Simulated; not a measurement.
A set of cells, compared by their density of states at the Fermi level.

Cell A: a slab of AlCr2C (P6₃/mmc) cut along (0001), 8 atoms, hexagonal cell of 2.84 Å (7.0 Å²), symmetry P3m1 within 0.02 Å, 10.6 Å thick under 16 Å of vacuum, in-plane vectors held at the crystal's; planes from bottom to top: (Al | Cr | C | Cr) × 2, its two faces unlike (dipole correction applied); all atoms within 0.5 Å of the crystal's sites, in a cell too small to show a reconstruction; spin state with PBE: no moments, k-point mesh 15×15×1.
```xyz
8
Lattice="2.8409 0.0000 0.0000 1.4205 2.4603 0.0000 0.0000 0.0000 26.6185" Properties=species:S:1:pos:R:3 pbc="T T T"
Al     1.4205     0.8201     8.0036
Al     2.8409     1.6402    14.3585
Cr     2.8409     1.6402    10.1072
Cr     1.4205     0.8201    12.2567
Cr     1.4205     0.8201    16.4663
Cr     2.8409     1.6402    18.5707
C      0.0000     0.0000    11.1835
C      0.0000     0.0000    17.5588
```

Cell B: a slab of AlCr2C (P6₃/mmc) cut along (0001), 16 atoms, hexagonal cell of 2.84 Å (7.0 Å²), symmetry P3m1 within 0.02 Å, 23.3 Å thick under 16 Å of vacuum, in-plane vectors held at the crystal's; planes from bottom to top: (Al | Cr | C | Cr) × 4, its two faces unlike (dipole correction applied); all atoms within 0.5 Å of the crystal's sites, in a cell too small to show a reconstruction; spin state with PBE: no moments, k-point mesh 15×15×1.
```yaml
crystal:
  lattice:
    - [2.84093, 0.00000, 0.00000]
    - [1.42046, 2.46032, 0.00000]
    - [0.00000, 0.00000, 39.33430]
  atoms:
    - { symbol: Al, position: [0.33333, 0.33333, 0.20344] }
    - { symbol: Al, position: [0.66667, 0.66667, 0.36509] }
    - { symbol: Cr, position: [0.66667, 0.66667, 0.25693] }
    - { symbol: Cr, position: [0.33333, 0.33333, 0.31158] }
    - { symbol: Cr, position: [0.33333, 0.33333, 0.41863] }
    - { symbol: Cr, position: [0.66667, 0.66667, 0.47316] }
    - { symbol: C, position: [0.00000, 0.00000, 0.28429] }
    - { symbol: C, position: [0.00000, 0.00000, 0.44589] }
    - { symbol: Al, position: [0.33333, 0.33333, 0.52671] }
    - { symbol: Al, position: [0.66667, 0.66667, 0.68826] }
    - { symbol: Cr, position: [0.66667, 0.66667, 0.58024] }
    - { symbol: Cr, position: [0.33333, 0.33333, 0.63477] }
    - { symbol: Cr, position: [0.33333, 0.33333, 0.74185] }
    - { symbol: Cr, position: [0.66667, 0.66667, 0.79533] }
    - { symbol: C, position: [0.00000, 0.00000, 0.60751] }
    - { symbol: C, position: [0.00000, 0.00000, 0.76960] }
```

Computed with an electronic-structure code (plane waves, PAW), its PAW set soft_1, cutoff 420 eV. The structures are at rest with PBE, within the held lattices. Neutral cells; Fermi-Dirac smearing of at most 0.10 eV in the solids, energies taken to zero width. Larger cells are relaxed on a coarser mesh till forces fall under 0.03 eV/Å, which some starts already meet. No structure search was made; lower ones may exist. No correction for cell size. A dispersion term ran beside these levels; it doesn't touch the electrons. Both spins, broadened by a Gaussian of 0.2 eV on the run's mesh.

Give the density of states at the Fermi level (states/eV per atom) at the level PBE, cell by cell.


```json
[
 {"cell": "A", "PBE": "0.97"},
 {"cell": "B", "PBE": "0.93"}
]
```

With PBE the value differs by no more than 0.04 states/eV per atom between the cells.

The program is a first-principles code.
